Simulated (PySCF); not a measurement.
Gas-phase reaction: NH3 + Si = HSiNH2

Energies from PySCF (xtb for GFN2), thermal terms from the rigid-rotor harmonic-oscillator model, ideal gas at 1 bar. † marks an energy on the PBE0/def2-TZVP geometry and frequencies; other levels use their own. Open shells (unrestricted): Si (multiplicity 3); the rest are closed-shell singlets. GFN2 has no spin-polarisation term. Spin-orbit splitting is ignored; it lowers the true energy and changes the entropy of Si. HSiNH2: computed as isolated molecules; such fragments, hydroxides, amides, oligomers or adducts are transient or little studied in the gas.

GFN2-xTB gives ΔH°(298 K) = -364 kJ.

What do LDA/def2-TZVP†, ωB97M-V/def2-TZVP†, HF/def2-TZVP† give?

LDA/def2-TZVP†: -352 kJ; ωB97M-V/def2-TZVP†: -314 kJ; HF/def2-TZVP†: -204 kJ. For scale, ΔH°(298 K) is -364 kJ at this level, -314 kJ at ωB97M-V/def2-TZVP†, and runs from -364 to -196 kJ over the 20 levels computed († marks an energy on the PBE0/def2-TZVP geometry).
